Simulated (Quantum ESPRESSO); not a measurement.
Rb3ScI6, space group Fm-3m (No. 225):

```
CELL_PARAMETERS angstrom
      0.00000     6.36416     6.36416
      6.36416     0.00000     6.36416
      6.36416     6.36416     0.00000
ATOMIC_POSITIONS crystal
  Rb 0.75000 0.75000 0.75000
  Rb 0.25000 0.25000 0.25000
  Rb 0.50000 0.50000 0.50000
  Sc 0.00000 0.00000 0.00000
  I  0.77280 0.22720 0.22720
  I  0.22720 0.77280 0.77280
  I  0.22720 0.77280 0.22720
  I  0.77280 0.22720 0.77280
  I  0.22720 0.22720 0.77280
  I  0.77280 0.77280 0.22720
```
The geometry is a computed Materials Project entry, not a measured one. It is Rb3ScI6 in Fm-3m; whether this form has been observed was not checked. Stability against distortions was not tested. The run has no spin polarisation.

```tsv
site	Wyckoff letter	site symmetry
Rb1	c	-43m
Rb2	b	m-3m
Sc	a	m-3m
I	e	4mm
```

Cores are frozen. I had no test against all-electron runs. Spin–orbit coupling is left out, a limit on I.

**Question.** Where does symmetry force the field gradient to vanish or to be axial, and what does PBE PAW (JTH datasets; density from pw.x of a modified build of Quantum ESPRESSO, gradients reconstructed from it by a script) give?

**Answer.** 
```tsv
site	by symmetry	Vzz (a.u.)	η_Q
Rb1	vanishes (cubic site)	0	–
Rb2	vanishes (cubic site)	0	–
Sc	vanishes (cubic site)	0	–
I	axial, η = 0 (an axis of order 3 or more)	1.950	0.00
```
